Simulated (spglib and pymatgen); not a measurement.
Space group P-31m (No. 162); a = b = 5.9555 Å, c = 6.4676 Å, α = β = 90.00°, γ = 120.00°

```tsv
atom	site	symmetry	x	y	z
Ag	2e	3.m	0.0000	0.0000	0.2242
Ag	3f	..2/m	0.0000	0.5000	0.0000
Pb	2d	3.2	0.3333	0.6667	0.5000
O	6k	..m	0.3778	0.3778	0.6923
```

Task: How many optical modes are there at Γ, of which symmetry, and which show in IR and Raman spectra?

Result: Point group -3m, 13 atoms in the primitive cell, 39 modes. Γ = 3A1g + 2A2g + 5Eg + 2A1u + 6A2u + 8Eu. Acoustic: A2u + Eu. IR active: 5A2u + 7Eu. Raman active: 3A1g + 5Eg. Silent: 2A2g + 2A1u. (Labels as in phonopy's character tables, standard setting.)…

Task: Can this crystal be polar, piezoelectric or chiral, and how many independent tensor components has it?

Result: Point group: -3m
Centre of inversion: yes
Chiral (Sohncke) group: no
Spontaneous polarisation: forbidden
Dielectric tensor: 2 independent; non-zero ε11, ε22, ε33
Piezoelectric tensor: all zero
Elastic tensor: 6 independent; non-zero C11, C12, C13, C15, C22, C23, C25, C33, C44, C46, C55, C66

(Cartesian frame: a along x, b in the xy plane; Voigt indices.)

Structure: Materials Project mp-22286, relaxed with DFT. By spglib and pymatgen, symprec 0.01 Å.
